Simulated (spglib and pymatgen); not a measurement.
Tb3Ga9Pt2: a form to analyse

Consider the following.

```cif
data_Ga9Pt2Tb3
_chemical_formula_sum 'Tb3 Ga9 Pt2'
_space_group_name_H-M_alt 'P 1'
_space_group_IT_number 1
_cell_length_a 8.18981
_cell_length_b 8.18981
_cell_length_c 8.18981
_cell_angle_alpha 149.657
_cell_angle_beta 108.159
_cell_angle_gamma 79.940
loop_
_space_group_symop_operation_xyz
  'x, y, z'
loop_
_atom_site_label
_atom_site_type_symbol
_atom_site_fract_x
_atom_site_fract_y
_atom_site_fract_z
_atom_site_occupancy
Tb1 Tb 0.00000 0.00000 0.00000 1
Tb2 Tb 0.30404 0.30404 0.00000 1
Tb3 Tb 0.69596 0.69596 0.00000 1
Ga1 Ga 0.50000 0.00000 0.50000 1
Ga2 Ga 0.97577 0.34398 0.63179 1
Ga3 Ga 0.02423 0.65602 0.36821 1
Ga4 Ga 0.71219 0.34398 0.36821 1
Ga5 Ga 0.28781 0.65602 0.63179 1
Ga6 Ga 0.85755 0.13903 0.71852 1
Ga7 Ga 0.14245 0.86097 0.28148 1
Ga8 Ga 0.42051 0.13903 0.28148 1
Ga9 Ga 0.57949 0.86097 0.71852 1
Pt1 Pt 0.30811 0.50000 0.80811 1
Pt2 Pt 0.69189 0.50000 0.19189 1
```

**Question.** Reduce this cell to its standard setting and name the space group.

**Answer.** Orthorhombic, point group mmm, Pearson symbol oI28; the primitive cell holds 14 atoms. Sites, in one of the equivalent choices of origin:

Space group Immm (No. 71); a = 4.287 Å, b = 9.609 Å, c = 12.553 Å, α = 90.00°, β = 90.00°, γ = 90.00°

```tsv
atom	site	symmetry	x	y	z
Tb	2a	mmm	0.0000	0.0000	0.0000
Tb	4i	mm2	0.0000	0.0000	0.3040
Ga	2d	mmm	0.0000	0.5000	0.0000
Ga	8l	m..	0.0000	0.3682	0.3440
Ga	8l	m..	0.0000	0.2815	0.1390
Pt	4h	m2m	0.0000	0.1919	0.5000
```

Structure: Materials Project mp-1103677, relaxed with DFT. Analysis: spglib and pymatgen, 0.01 Å.
